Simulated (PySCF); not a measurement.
Gas-phase reaction: SiH₂Cl + 2 H₃SiNH₂ = 3 SiH₄ + 2 N + Cl

Method: PySCF energies plus ideal-gas RRHO corrections (1 bar). † marks an energy on the PBE0/def2-TZVP geometry and frequencies; other levels use their own. MP2 and CCSD(T) freeze the core. 6-31G* has spherical d functions here. Open shells (unrestricted): SiH₂Cl (multiplicity 2), N (multiplicity 4), Cl (multiplicity 2); the rest are closed-shell singlets. Spin-orbit splitting is ignored; it lowers the true energy and changes the entropy of Cl. B3LYP is the form with VWN-RPA correlation. SiH₂Cl, H₃SiNH₂: computed as isolated molecules; such fragments, hydroxides, amides, oligomers or adducts are transient or little studied in the gas. MP2 isn't extrapolated to the basis-set limit. CCSD(T) isn't extrapolated to the basis-set limit.

| level | ΔH°(298 K), kJ |
|---|---|
| B3LYP/6-31G* | 1130 |
| B3LYP/def2-TZVP† | 1204 |
| BLYP/def2-TZVP† | 1224 |
| CCSD(T)/def2-SVP† | 1022 |
| CCSD(T)/def2-TZVPP† | … |
| HF/6-31G* | … |
| M06-2X/def2-TZVP† | … |
| MP2/def2-SVP† | 1097 |
| PBE/def2-TZVP† | … |
| PBE0/def2-QZVP† | 1257 |
| PBE0/def2-TZVP | 1242 |

**Question.** What belongs in the gaps?

**Answer.** 
- CCSD(T)/def2-TZVPP†, ΔH°(298 K), kJ: 1145
- HF/6-31G*, ΔH°(298 K), kJ: 566
- M06-2X/def2-TZVP†, ΔH°(298 K), kJ: 1245
- PBE/def2-TZVP†, ΔH°(298 K), kJ: 1306
